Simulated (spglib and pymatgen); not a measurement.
# EuGe2Ir in Cmcm

Space group Cmcm (No. 63); a = 4.4576 Å, b = 17.3350 Å, c = 4.2674 Å, α = 90.00°, β = 90.00°, γ = 90.00°

| atom | site | symmetry | x | y | z |
|---|---|---|---|---|---|
| Eu | 4c | m2m | 0.0000 | 0.1063 | 0.7500 |
| Ge | 4c | m2m | 0.0000 | 0.5410 | 0.2500 |
| Ge | 4c | m2m | 0.0000 | 0.2471 | 0.2500 |
| Ir | 4c | m2m | 0.0000 | 0.6800 | 0.2500 |

Task: List all atoms of the conventional cell.

Result: 16 atoms, in fractional coordinates:

```
atom       x       y       z
----  ------  ------  ------
Eu    0.0000  0.1063  0.7500
Eu    0.0000  0.8937  0.2500
Eu    0.5000  0.3937  0.2500
Eu    0.5000  0.6063  0.7500
Ge    0.0000  0.4590  0.7500
Ge    0.0000  0.5410  0.2500
Ge    0.5000  0.0410  0.2500
Ge    0.5000  0.9590  0.7500
Ge    0.0000  0.2471  0.2500
Ge    0.0000  0.7529  0.7500
Ge    0.5000  0.2529  0.7500
Ge    0.5000  0.7471  0.2500
Ir    0.0000  0.3200  0.7500
Ir    0.0000  0.6800  0.2500
Ir    0.5000  0.1800  0.2500
Ir    0.5000  0.8200  0.7500
```

The structure is the DFT-relaxed one (GGA, GGA+U or r2SCAN) of Materials Project entry mp-613206. By spglib and pymatgen, symprec 0.01 Å.
